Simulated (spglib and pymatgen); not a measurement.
```cif
data_Cl8Mg2Rb4
_chemical_formula_sum 'Rb4 Mg2 Cl8'
_space_group_name_H-M_alt 'I4/mmm'
_space_group_IT_number 139
_space_group_name_Hall '-I 4 2'
_cell_length_a 4.98979
_cell_length_b 4.98979
_cell_length_c 16.21039
_cell_angle_alpha 90.000
_cell_angle_beta 90.000
_cell_angle_gamma 90.000
loop_
_atom_site_label
_atom_site_type_symbol
_atom_site_symmetry_multiplicity
_atom_site_Wyckoff_symbol
_atom_site_fract_x
_atom_site_fract_y
_atom_site_fract_z
_atom_site_occupancy
Rb1 Rb 4 e 0.00000 0.00000 0.35698 1
Mg1 Mg 2 a 0.00000 0.00000 0.00000 1
Cl1 Cl 4 e 0.00000 0.00000 0.15486 1
Cl2 Cl 4 c 0.00000 0.50000 0.00000 1
```

### Question
List the strongest reflections for Mo Kα radiation (λ = 0.71073 Å).

### Answer
Simulated powder pattern, Mo Kα, λ = 0.71073 Å (kinematic, ideal powder, no thermal factors, no anomalous dispersion; the 30 strongest lines at most, above 1 %, up to 2θ = 45°):

| 2θ (°) | d (Å) | I/Imax (%) | hkl |
|---|---|---|---|
| 5.03 | 8.105 | 7.9 | (002) |
| 8.55 | 4.769 | 9.0 | (101) |
| 10.06 | 4.053 | 13 | (004) |
| 11.13 | 3.666 | 41 | (103) |
| 11.56 | 3.528 | 63 | (110) |
| 12.61 | 3.235 | 33 | (112) |
| 15.02 | 2.719 | 9.1 | (105) |
| 15.12 | 2.702 | 30 | (006) |
| 15.35 | 2.661 | 100 | (114) |
| 16.38 | 2.495 | 76 | (200) |
| 19.07 | 2.145 | 14 | (116) |
| 19.26 | 2.125 | 10 | (204) |
| 19.84 | 2.063 | 21 | (213) |
| 20.20 | 2.026 | 7.7 | (008) |
| 22.36 | 1.833 | 38 | (206) |
| 23.24 | 1.764 | 27 | (220) |
| 26.03 | 1.578 | 14 | (310) |
| 26.12 | 1.573 | 14 | (208) |
| 27.84 | 1.477 | 19 | (226) |
| 27.92 | 1.473 | 19 | (1 1 10) |
| 27.97 | 1.470 | 33 | (314) |
| 30.98 | 1.331 | 8.3 | (228) |
| 33.10 | 1.247 | 8.9 | (400) |
| 33.59 | 1.230 | 8.2 | (2 1 11) |
| 36.57 | 1.133 | 7.9 | (406) |
| 36.64 | 1.131 | 16 | (3 1 10) |
| 37.14 | 1.116 | 12 | (420) |
| 39.55 | 1.050 | 8.0 | (2 0 14) |
| 40.31 | 1.031 | 11 | (426) |
| 43.87 | 0.951 | 8.1 | (514) |

Structure: Materials Project mp-1025227, relaxed with DFT. Analysis: spglib and pymatgen, 0.01 Å.
